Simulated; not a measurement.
Quick settings and what they miss: BaPb (P1, 4 atoms in the cell)

Self-consistent single point.

```xyz
4
Lattice="2.6940 -6.3941 0.0000 2.6940 6.3941 0.0000 0.0000 0.0000 4.8947" Properties=species:S:1:pos:R:3 pbc="T T T"
Ba     2.7490    -4.7015     3.6373
Ba     2.6778     4.6837     1.2238
Pb     2.6577    -0.9669     3.6915
Pb     2.6914     0.9847     1.2366
```

Computed with PBEsol, PAW files made with PBE (plane waves).

Base settings: basis.ecutwfc = 420 eV; kpoints.mp_grid.grid = 5 5 5; hamiltonian.xc = pbesol; hamiltonian.pseudopotentials = {kind: paw} (the program's default PAW files); scf.occupations.method = gaussian; scf.occupations.width = 0.2 eV.

Tight run (finer mesh or higher cutoff; not a proven limit): basis.ecutwfc: 420 eV → 590 eV; kpoints.mp_grid.grid: 5 5 5 → 7 7 7; scf.convergence.dr2_threshold: default (1e-07 eV) → 1e-09 eV. It gave Fermi level (on the code's own zero) 8.21 eV; pressure -1.28 GPa; largest force (vector length) 0.163 eV/Å.

Quick runs, as changes from the base:
- A: the base itself
- B: basis.ecutwfc: 420 eV → 335 eV; kpoints.mp_grid.grid: 5 5 5 → 2 2 2
- C: basis.ecutwfc: 420 eV → 250 eV; kpoints.mp_grid.grid: 5 5 5 → 3 3 3; hamiltonian.xc: pbesol → lda; scf.convergence.dr2_threshold: default (1e-07 eV) → 0.0001 eV [LDA (PW92)]
- D: basis.ecutwfc: 420 eV → 335 eV; kpoints.mp_grid.grid: 5 5 5 → 6 6 6
- E: basis.ecutwfc: 420 eV → 250 eV; kpoints.mp_grid.grid: 5 5 5 → 1 1 1; scf.occupations.method: gaussian → cold; scf.occupations.width: 0.2 eV → 0.136 eV; kpoints.mp_grid.shift: default → 0.5 0.5 0.5

Energies are extrapolated to zero smearing width, which holds to low order in the width alone.

Dashes: time of B, C, E, under 30 s; energy of C, another energy zero.

† marks runs with another functional, U, potentials or spin treatment: their distance from the tight run is not a convergence error alone.

The count of work is k-points × plane waves × bands × iterations; it is no time. Core times come from one kind of shared machine and are given to one figure; runs under 30 s give none.

Pressures in the table are the program's without its Pulay estimate, at a fixed set of plane waves; the tight run's value above holds the estimate.

The starting cell comes from a database of computed structures (which also holds hypothetical and non-ambient phases and stackings), without a prior relaxation at this level. Its atoms were displaced at random from the sites of space group no. 63.

| run | energy less tight (meV/atom) | pressure less tight (GPa) | largest miss in a force vector (eV/Å) | count of work / tight | core time / tight (rough) |
|---|---|---|---|---|---|
| A | -0.2 | 0.03 | 0.051 | 0.18 | 0.2 |
| B | 5.1 | -0.36 | 0.607 | 0.016 | – |
| C† | – | -12.85 | 0.074 | 0.014 | – |
| D | 3.5 | -0.19 | 0.019 | 0.23 | 0.3 |
| E | -155.4 | -15.56 | 1.441 | 0.0012 | – |

Among the runs at the tight run's level, the energy misses run from 0.2 to 155.4 meV/atom.

Left out of this page: 1 run of the series outside the window shown, repeating another row's setting, or not comparable.

Keys are those of the program.
